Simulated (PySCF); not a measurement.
Gas-phase reaction: ZrOCl₂ + 3 Cl → ZrCl₄ + ClO

Energies from PySCF, thermal terms from the rigid-rotor harmonic-oscillator model, ideal gas at 1 bar. † marks an energy on the PBE0/def2-TZVP geometry and frequencies; other levels use their own. Open shells (unrestricted): Cl (multiplicity 2), ClO (multiplicity 2); the rest are closed-shell singlets. Spin-orbit splitting is ignored; it lowers the true energy and changes the entropy of Cl, ClO. B3LYP is the form with VWN-RPA correlation. Zr: scalar-relativistic def2 core potential, no spin-orbit coupling. ZrOCl₂: computed as isolated molecules; such fragments, hydroxides, amides, oligomers or adducts are transient or little studied in the gas.

PBE/def2-SVP gives ΔH°(298 K) = -551 kJ.

Problem. What do PBE0/def2-SVP†, B3LYP/def2-TZVP†, PBE0/def2-QZVP† give?

Solution. PBE0/def2-SVP†: -519 kJ; B3LYP/def2-TZVP†: -510 kJ; PBE0/def2-QZVP†: -541 kJ. For scale, ΔH°(298 K) is -551 kJ at this level, -541 kJ at ωB97M-V/def2-TZVP†, and runs from -683 to -510 kJ over the 13 levels computed († marks an energy on the PBE0/def2-TZVP geometry).
